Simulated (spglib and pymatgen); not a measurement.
Rb$_{2}$TeI$_{6}$: one structure

```cif
data_I12Rb4Te2
_chemical_formula_sum 'Rb4 Te2 I12'
_space_group_name_H-M_alt 'P4/mnc'
_space_group_IT_number 128
_space_group_name_Hall '-P 4 2n'
_cell_length_a 8.10855
_cell_length_b 8.10855
_cell_length_c 12.27226
_cell_angle_alpha 90.000
_cell_angle_beta 90.000
_cell_angle_gamma 90.000
loop_
_atom_site_label
_atom_site_type_symbol
_atom_site_symmetry_multiplicity
_atom_site_Wyckoff_symbol
_atom_site_fract_x
_atom_site_fract_y
_atom_site_fract_z
_atom_site_occupancy
Rb1 Rb 4 d 0.00000 0.50000 0.25000 1
Te1 Te 2 a 0.00000 0.00000 0.00000 1
I1 I 4 e 0.00000 0.00000 0.24200 1
I2 I 8 h 0.20335 0.30312 0.00000 1
```

Treat the ions as point charges Rb +1, Te +4, I -1: what are the Madelung potentials and the lattice sum per formula unit?

Ewald energy -77.77 eV per Rb2TeI6 (-7503 kJ/mol). Potentials: Rb (4d) -6.78 V, Te (2a) -23.61 V, I (4e) 8.15 V, I (8h) 7.81 V (zero of potential: the cell average). This is the point-charge term alone, without repulsion, polarisation or covalency.

Structure: Materials Project mp-28070, relaxed with DFT. (spglib and pymatgen; tolerance 0.01 Å.)
